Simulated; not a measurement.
# 1T-TiSTe monolayer in a perpendicular field, part 2 of 4

What dipole does a perpendicular field induce in the 1T-TiSTe monolayer? A positive field points along +c.

Plane-wave DFT, PBE-D3(BJ), built-in PAW (the session's first sound run).

So far. Step 2 (Relaxing the slab): The lattice constant a goes from 3.580 to 3.534 Å.

### 3. Atoms held, field 0

A sawtooth potential applies the field, turning back in the middle of the vacuum. With the dipole correction the typed value is the field outside the slab. The induced dipole is small, so the SCF threshold is tight.

The cell differs from the one that the last finished run ended in (c 37.772 → 21.152 Å).

The input, input.yaml:

```yaml
crystal:
  lattice:
    - [3.5342152323, 0.0, 0.0]
    - [-1.7671076161, 3.0607201736, 0.0]
    - [0.0, 0.0, 21.1516098716]
  atoms:
    - { symbol: Te, position: [0.6666666667, 0.3333333333, 0.4254995272] }
    - { symbol: Ti, position: [0.0, 0.0, 0.5157222111] }
    - { symbol: S, position: [0.3333333333, 0.6666666667, 0.5745004728] }
kpoints:
  mp_grid: { grid: [18, 18, 1] }
  band_path:
    path: [[0, 0, 0], [0.5, 0, 0], [0.33333333, 0.33333333, 0], [0, 0, 0]]
    npoints: 16
hamiltonian:
  xc: pbe
  dispersion: d3bj
scf:
  occupations: { method: fermi_dirac, width: 0.05 }
  convergence: { dr2_threshold: 1.0e-10 }
efield:
  axis: 3
  dipole_correction: true
  ramp_position: 0.97
  ramp_width: 0.06
  amplitude: 0
output:
  dos: { projected: true, e_range: [-6, 5] }
  bader: true
  write_potential: true
  write_density: true
  volumetric_format: npy
  elf: true
```

Command:

```console
$ dft run input.yaml --threads 2 --pin off --max-ram 3072MiB --backend cpu --events-out ev --progress --plain --runs-dir out
```

Numbers of over 12 decimals in the logs are rounded to 6 here.

Log:

```text
[...]
Crystal: 3 atoms, lattice volume = 228.802 Å³
Basis set: ecut = 420 eV, 4457 PW (Γ)
Bands: 21, of which v1, the nominal top of the filled ones, is band 17 counted from 1 (16 counted from 0)
Symmetry: 6 space group operations
[...]
k-points: 37 of 324 (time reversal used)
[...]
SCF iter   1: F=—  HF=-10385.732486 eV  |F-HF|=—  |Δ(HF+E_count)|=         —  Δρ=2.94e-3  dr2=2.09e-1  ethr=1.77e-3  p=-0.067 e·Å  D=-5.31e-2 V/Å  ΔV_dip=1.12 eV  dr2_dipole=5.57e-2  V_vac-E_F(+/−)=5.36/4.24 eV  ⟨swp⟩=8.9  Hψ=4470  notcnv=0
efield: sawtooth ramp at fractional position 0.9700 (set: `efield.ramp_position`, or a place that a band, a saddle search or an elastic batch's reference lends), width 0.0600; the density the first Hamiltonian is built on has a dipole p = -0.067 e·Å; the dipole correction subtracts the counter field D = -5.31e-2 V/Å, which shifts the + side's vacuum level by +1.12 eV against the − side's; the planar-averaged density in the ramp window peaks in size at 1.2e-5 e/Å³
[...]
SCF iter   2: F=—  HF=-10385.786143 eV  |F-HF|=—  |Δ(HF+E_count)|=   5.37e-2  Δρ=7.05e-3  dr2=8.51e-1  ethr=6.15e-4  p=0.016 e·Å  D=1.26e-2 V/Å  ΔV_dip=-0.27 eV  dr2_dipole=1.68e-1  V_vac-E_F(+/−)=5.02/5.29 eV  ⟨swp⟩=3.1  Hψ=1416  notcnv=0  recentre
[...]
SCF iter  10: F=-10385.713696 eV  HF=-10385.713696 eV  |F-HF|=1.27e-10  |Δ(HF+E_count)|=   2.75e-9  Δρ=1.78e-7  dr2=4.79e-11  ethr=1.00e-12  p=-0.030 e·Å  D=-2.38e-2 V/Å  ΔV_dip=0.50 eV  dr2_dipole=5.07e-13  V_vac-E_F(+/−)=5.09/4.59 eV  ⟨swp⟩=2.8  Hψ=2676  notcnv=0
SCF 1 converged in 10 iterations: F = -10385.713696 eV  dr2 = 4.79e-11
[...]
NSCF: frozen V_eff on 49 k-points
efield: sawtooth ramp at fractional position 0.9700 (kept from the solve that this one continues, or follows in the run), width 0.0600; the density the first Hamiltonian is built on has a dipole p = -0.030 e·Å; the dipole correction subtracts the counter field D = -2.38e-2 V/Å, which shifts the + side's vacuum level by +0.50 eV against the − side's; the planar-averaged density in the ramp window peaks in size at 2.5e-6 e/Å³
[...]
SCF converged after 10 iterations
Free energy (F): -10385.713696 eV
[...]
Internal energy: -10385.702196 eV  (E = F + TS)
E sigma→0 (E₀):  -10385.707946 eV
Entropy (-TS):   -0.011500 eV (-3.833 meV/atom)
Fermi energy:    -0.503477 eV
Dipole field:    D = -0.023823 V/Å  (p = -0.030123 e·Å, saw-weighted, corrected)
Work function:   Φ+ = 5.0896 eV   Φ− = 4.5857 eV
Levels:          The Fermi level and band energies are counted from a zero that moves with the ramp; work functions are not
[...]
--- Band table (eV; the first three rows and the last of 37) ---
  k-point 0: bands = [... 13 lower, -3.5421, -2.7456, -0.2552, -0.2552, 0.4972, 0.5389, 0.5389, 3.0003]
  k-point 1: bands = [... 13 lower, -3.5365, -2.6439, -0.4245, -0.3582, 0.2109, 0.6229, 0.7775, 2.7683]
  k-point 2: bands = [... 13 lower, -3.5223, -2.4609, -0.9815, -0.5720, 0.0369, 0.7744, 0.9025, 2.3321]
  k-point 36: bands = [... 13 lower, -4.7816, -3.7586, -3.1679, -2.8559, 0.4054, 0.4837, 0.5462, 1.8410]
--- Bader charges: 3 sites ---
  site symbol  charge [e]  shift [e]
     0     Te     -0.5784     0.0014
     1     Ti      1.5390     0.0009
     2      S     -0.9607     0.0005
  estimated error of the sums over rays = 6.1e-4 e
```

The job ended after 18 s (2 threads of Intel Xeon 6975P-C (Granite Rapids), shared host; peak memory 0.66 GiB; 36 s of CPU time).

This step gave:

```
energy at zero smearing        : -10385.7079 eV
work function, upper face      : 5.090 eV
work function, lower face      : 4.586 eV
dipole along the normal        : -0.03012 e·Å
step between the vacuum levels : 0.5039 eV
```

Running mean over a fixed 2.8 Å (it still follows the layers) of the planar mean; the ramp of the sawtooth is left out. Electron's electrostatic potential energy less the Fermi level against z:

```
z (Å)  electron's electrostatic potential energy less the Fermi level (eV)
 2.94                                                                 4.59
 3.38                                                                 4.59
 3.82                                                                 4.59
 4.11                                                                 4.59
 4.55                                                                 4.58
 4.99                                                                 4.58
 5.43                                                                 4.57
 5.88                                                                 4.52
 6.17                                                                 4.44
 6.61                                                                 4.07
 7.05                                                                 3.01
 7.49                                                                 1.99
 7.93                                                                 1.19
 8.37                                                               -0.131
 8.67                                                               -0.952
 9.11                                                                -2.28
 9.55                                                                -3.74
 9.99                                                                -4.64
10.43                                                                -5.79
10.72                                                                -6.48
11.16                                                                -6.76
11.60                                                                -6.33
12.04                                                                -4.80
12.49                                                                -2.67
12.78                                                                -1.26
13.22                                                                0.826
13.66                                                                 2.75
14.10                                                                 4.26
14.54                                                                 4.89
14.98                                                                 5.04
15.28                                                                 5.07
15.72                                                                 5.08
16.16                                                                 5.09
16.60                                                                 5.09
17.04                                                                 5.09
17.33                                                                 5.09
17.77                                                                 5.09
18.21                                                                 5.09
```

The density of states has structure finer than the step of the table below, so its rows give means over 0.2 eV, whole bins alone (the curve runs from -6 to 1.99 eV). Peaks (eV: height): -4.73: 6.21, -4.46: 11.0, -3.02: 18.6, -2.22: 5.53, 0.37: 6.01, 1.22: 24.8, 1.36: 16.1.

Table of density of states by energy, zero at the Fermi level; means over each step:

```
energy (eV)  density of states (states/eV a cell)
       -5.8                                     0
       -5.6                                0.0442
       -5.4                                 0.866
       -5.2                                  1.00
       -5.0                                  1.21
       -4.8                                  2.85
       -4.6                                  3.39
       -4.4                                  5.29
       -4.2                                  1.13
       -4.0                                  3.52
       -3.8                                 0.936
       -3.6                                  1.12
       -3.4                                  3.75
       -3.2                                  6.39
       -3.0                                  6.24
       -2.8                                 0.426
       -2.6                                  1.39
       -2.4                                  1.27
       -2.2                                  3.79
       -2.0                                  3.20
       -1.8                                  2.95
       -1.6                                  2.27
       -1.4                                  1.07
       -1.2                                  1.06
       -1.0                                  1.42
       -0.8                                  1.42
       -0.6                                 0.859
       -0.4                                 0.642
       -0.2                                 0.510
        0.0                                  1.35
        0.2                                  2.44
        0.4                                  4.15
        0.6                                  2.13
        0.8                                 0.494
        1.0                                  3.19
        1.2                                  9.11
        1.4                                  7.81
        1.6                                  1.43
        1.8                                     0
```

Projected DOS per atom over height of the atomic layer and energy from the Fermi level. Layers: Te Ti S from below.

Ten even steps from '0' (0.00 states/eV) to '9' (4.33 states/eV), each cell a mean:
```
000
190
290
010
060
020
000
110
100
100
411
411
101
023
236
001
112
313
113
001
000
000
```
Columns: height of the atomic layer (Å) from 9 to 12.2 (not evenly spaced); rows upwards: energy from the Fermi level (eV) from -5.96 to 1.96.

Electronic bands along the path, in eV, zero at the Fermi level:

```
  point  band 14  band 15  band 16  band 17  band 18  band 19  band 20  band 21
      Γ    -3.04    -2.24     0.25     0.25     1.00     1.04     1.04     3.50
halfway    -2.99    -2.65    -1.67    -0.56     0.22     1.20     1.39     2.57
      M    -3.09    -3.06    -2.25    -0.82    -0.04     1.21     1.43     2.91
halfway    -3.42    -3.04    -2.29    -2.13     0.47     1.21     1.30     2.38
      K    -4.28    -3.26    -2.66    -2.35     0.91     0.99     1.05     2.34
halfway    -3.23    -2.83    -1.66    -1.35     0.41     0.99     1.57     2.41
      Γ    -3.04    -2.24     0.25     0.25     1.00     1.04     1.04     3.50
```

The electronic bands as a text plot (rows in eV, shown from -5.5 to 2.3 only):

```
    2.2 |                                    **
    1.8 |
    1.5 |   *********    *********             ****************
    1.2 |****** ************************************   **********
    0.8 |***                          *******       ***        **
    0.5 |   *****                 ****       ****  ************
    0.2 |***     *******       ***               **          ****
   -0.1 |   ****        *******                             ***
   -0.5 |       ****                                     ****
   -0.8 |    **     ***********                        ** **
   -1.1 |      *               *                      *
   -1.4 |       *               **                 *** ***
   -1.8 |    *********                          *******  ***
   -2.1 |****    **   ***************        ******    **   *****
   -2.4 |                          **********  *      *
   -2.8 |          *                  *********     **
   -3.1 |*******************************  ****** ****************
   -3.4 |   ***      *****        ***   **     *****        *
   -3.7 |      **                    **     ***    *     ***
   -4.1 |        *******               ** **    *** *****
   -4.4 |       *****   ****      **************   *******
   -4.7 |  *****     ***    ******    *** *********       *****
   -5.0 |**             **          **                         **
   -5.4 |                 **********
         Γ                   M           K                      Γ
```

Electrostatic potential energy in the ca plane at fractional y = 0.000, with atoms of Ti within 0.2 Å of it. With pseudopotentials it is smooth inside the atoms' cores, unlike the true potential.

Ten even steps from '0' (-27 eV) to '9' (4 eV), each cell a mean:
```
99999999999999999999986000016899999999999999
99999999999999999998887410157899999999999999
99999999999999999887778766678899999999999999
99999999999999999875468888887789999999999999
99999999999999999864457888887789999999999999
99999999999999999876678877788899999999999999
99999999999999999988887632468899999999999999
99999999999999999999886200037899999999999999
99999999999999999999985000016899999999999999
```
Columns run along c (16.0 Å, from fractional 0.09 to 0.85 of the cell; values clipped at the 3rd and 97th percentile), rows up along a (3.5 Å). Atoms in or near the plane, at fractional coordinates: Ti at (0.52, 0.00).

ELF in the ca plane at fractional y = 0.000, with atoms of Ti within 0.2 Å of it. It is the smooth field of the valence electrons, not physical close to the nuclei.

Values, 5 rows by 16 columns, each cell a mean:
```
0.00 0.00 0.00 0.00 0.00 0.03 0.16 0.31 0.33 0.45 0.16 0.08 0.01 0.00 0.00 0.00
0.00 0.00 0.00 0.00 0.02 0.22 0.56 0.57 0.34 0.26 0.64 0.41 0.05 0.00 0.00 0.00
0.00 0.00 0.00 0.00 0.04 0.37 0.66 0.53 0.46 0.45 0.78 0.57 0.10 0.00 0.00 0.00
0.00 0.00 0.00 0.00 0.01 0.15 0.45 0.54 0.30 0.26 0.51 0.30 0.03 0.00 0.00 0.00
0.00 0.00 0.00 0.00 0.00 0.02 0.09 0.22 0.34 0.42 0.10 0.05 0.00 0.00 0.00 0.00
```
Columns run along c (16.0 Å, from fractional 0.09 to 0.85 of the cell), rows up along a (3.5 Å). Atoms in or near the plane, at fractional coordinates: Ti at (0.52, 0.00).

Valence density in the ca plane at fractional y = 0.000, with atoms of Ti within 0.2 Å of it. It is the smooth field of the valence electrons, not physical close to the nuclei.

Ten steps, logarithmic in the rise over the least value, from '0' (0.00 × 1e0 e/Å³) to '9' (9.27 × 1e0 e/Å³), each cell a mean:
```
00000000000000112247997311000000000000000000
00000000000001122235664321100000000000000000
00000000000012233322223322100000000000000000
00000000000012333322223333210000000000000000
00000000000012343322223333210000000000000000
00000000000012333322223332110000000000000000
00000000000011222223443222100000000000000000
00000000000001112236886311000000000000000000
00000000000000111248998411000000000000000000
```
Columns run along c (16.0 Å, from fractional 0.17 to 0.92 of the cell), rows up along a (3.5 Å). Atoms in or near the plane, at fractional coordinates: Ti at (0.52, 0.00).

The work function of the upper face is 5.09 eV.

### 4. Single point, field 0.1 V/Å

Edit input.yaml of step 3 so:

```diff
@@ -25,6 +25,4 @@
   ramp_width: 0.06
-  amplitude: 0
+  amplitude: 0.1
 output:
-  dos: { projected: true, e_range: [-6, 5] }
-  bader: true
   write_potential: true
@@ -32,2 +30 @@
   volumetric_format: npy
-  elf: true
```

Log:

```text
[...]
Crystal: 3 atoms, lattice volume = 228.802 Å³
Basis set: ecut = 420 eV, 4457 PW (Γ)
Bands: 21, of which v1, the nominal top of the filled ones, is band 17 counted from 1 (16 counted from 0)
Symmetry: 6 space group operations
[...]
k-points: 37 of 324 (time reversal used)
[...]
--- Band table (eV; the first three rows and the last of 37) ---
  k-point 0: bands = [... 13 lower, -3.5532, -2.7677, -0.2696, -0.2696, 0.4909, 0.5231, 0.5231, 2.9846]
  k-point 1: bands = [... 13 lower, -3.5475, -2.6657, -0.4393, -0.3729, 0.1986, 0.6072, 0.7678, 2.7525]
  k-point 2: bands = [... 13 lower, -3.5331, -2.4825, -0.9976, -0.5873, 0.0240, 0.7588, 0.8926, 2.3183]
  k-point 36: bands = [... 13 lower, -4.7992, -3.7723, -3.1734, -2.8806, 0.3913, 0.4670, 0.5291, 1.8261]
[key lines of the parts left out:]
SCF converged after 11 iterations
Free energy (F): -10385.712309 eV
Fermi energy:    -0.515709 eV
Dipole field:    D = 0.001891 V/Å  (p = 0.002391 e·Å, saw-weighted, corrected)
```

Elapsed: 7.7 s, on 2 threads; peak memory 0.62 GiB.

The dipole is 0.00239 e·Å, 0.0325 e·Å from its value without field.

### 5. Atoms held, field -0.1 V/Å

Edit input.yaml of step 4 so:

```diff
@@ -25,3 +25,3 @@
   ramp_width: 0.06
-  amplitude: 0.1
+  amplitude: -0.1
 output:
```

Log:

```text
[...]
Crystal: 3 atoms, lattice volume = 228.802 Å³
Basis set: ecut = 420 eV, 4457 PW (Γ)
Bands: 21, of which v1, the nominal top of the filled ones, is band 17 counted from 1 (16 counted from 0)
Symmetry: 6 space group operations
[...]
k-points: 37 of 324 (time reversal used)
[...]
--- Band table (eV; the first three rows and the last of 37) ---
  k-point 0: bands = [... 13 lower, -3.5320, -2.7244, -0.2416, -0.2416, 0.5023, 0.5538, 0.5538, 3.0153]
  k-point 1: bands = [... 13 lower, -3.5264, -2.6231, -0.4106, -0.3443, 0.2222, 0.6377, 0.7862, 2.7827]
  k-point 2: bands = [... 13 lower, -3.5124, -2.4402, -0.9663, -0.5576, 0.0488, 0.7892, 0.9113, 2.3444]
  k-point 36: bands = [... 13 lower, -4.7651, -3.7457, -3.1631, -2.8321, 0.4186, 0.4996, 0.5623, 1.8551]
[key lines of the parts left out:]
SCF converged after 11 iterations
Free energy (F): -10385.718332 eV
Fermi energy:    -0.492103 eV
Dipole field:    D = -0.049501 V/Å  (p = -0.062592 e·Å, saw-weighted, corrected)
```

Elapsed: 7.7 s, on 2 threads; peak memory 0.63 GiB.

The dipole is -0.0626 e·Å, -0.0325 e·Å from its value without field.

### 6. Atoms held, field 0.5 V/Å

Edit input.yaml of step 5 so:

```diff
@@ -25,3 +25,3 @@
   ramp_width: 0.06
-  amplitude: -0.1
+  amplitude: 0.5
 output:
```

Log:

```text
[...]
Crystal: 3 atoms, lattice volume = 228.802 Å³
Basis set: ecut = 420 eV, 4457 PW (Γ)
Bands: 21, of which v1, the nominal top of the filled ones, is band 17 counted from 1 (16 counted from 0)
Symmetry: 6 space group operations
[...]
k-points: 37 of 324 (time reversal used)
[...]
--- Band table (eV; the first three rows and the last of 37) ---
  k-point 0: bands = [... 13 lower, -3.6068, -2.8654, -0.3365, -0.3365, 0.4506, 0.4506, 0.4544, 2.0344]
  k-point 1: bands = [... 13 lower, -3.6009, -2.7622, -0.5078, -0.4410, 0.1393, 0.5352, 0.7180, 2.0836]
  k-point 2: bands = [... 13 lower, -3.5857, -2.5781, -1.0713, -0.6577, -0.0369, 0.6871, 0.8411, 2.1814]
  k-point 36: bands = [... 13 lower, -4.8789, -3.8349, -3.2046, -2.9882, 0.3257, 0.3908, 0.4518, 1.7571]
[key lines of the parts left out:]
SCF converged after 13 iterations
Free energy (F): -10385.739343 eV
Fermi energy:    -0.573620 eV
Dipole field:    D = 0.105148 V/Å  (p = 0.132953 e·Å, saw-weighted, corrected)
```

The job ended after 8.5 s (2 threads; peak memory 0.63 GiB; 17 s of CPU time).

The dipole is 0.133 e·Å, 0.163 e·Å from its value without field.

### 7. Atoms held, field -0.3 V/Å

Edit input.yaml of step 6 so:

```diff
@@ -25,4 +25,6 @@
   ramp_width: 0.06
-  amplitude: 0.5
+  amplitude: -0.3
 output:
+  dos: { projected: true, e_range: [-6, 5] }
+  bader: true
   write_potential: true
@@ -30 +32,2 @@
   volumetric_format: npy
+  elf: true
```

Log:

```text
[...]
Crystal: 3 atoms, lattice volume = 228.802 Å³
Basis set: ecut = 420 eV, 4457 PW (Γ)
Bands: 21, of which v1, the nominal top of the filled ones, is band 17 counted from 1 (16 counted from 0)
Symmetry: 6 space group operations
[...]
k-points: 37 of 324 (time reversal used)
[...]
k-point 2: bands = [... 13 lower, -3.4951, -2.4015, -0.9384, -0.5313, 0.0698, 0.8160, 0.9252, 2.3648]
  k-point 36: bands = [... 13 lower, -4.7347, -3.7222, -3.1561, -2.7870, 0.4425, 0.5288, 0.5921, 1.8807]
--- Bader charges: 3 sites ---
  site symbol  charge [e]  shift [e]
     0     Te     -0.5623     0.0014
     1     Ti      1.5376     0.0009
     2      S     -0.9753     0.0005
  estimated error of the sums over rays = 6.2e-4 e
[key lines of the parts left out:]
SCF converged after 11 iterations
Free energy (F): -10385.737341 eV
Fermi energy:    -0.471867 eV
Dipole field:    D = -0.100813 V/Å  (p = -0.127471 e·Å, saw-weighted, corrected)
```

Wall time 19 s (2 threads); peak memory 0.62 GiB.

The dipole is -0.127 e·Å, -0.0973 e·Å from its value without field.

[end of part 2 of 4]

[Logs are printed without paths, hosts, clocks, repeated set-up lines and the standing remarks that a program may print on its own settings, such as how far it seeks lower states.]

[Hosts, paths, dates, database ids (printed as entryN), source tags and the programs' standing remarks are cut or masked in the printed files.]

[Maps of the electrostatic potential energy from the program leave out the sawtooth potential of an applied field or a dipole correction, so their vacuum need not be flat; planar profiles and work functions include it.]

[The density of states shown here was stored with 400 of the rows of the run's finer table, so its peaks can read low, often by over a quarter, or be missed, and its means over a window can be off by a tenth or more.]
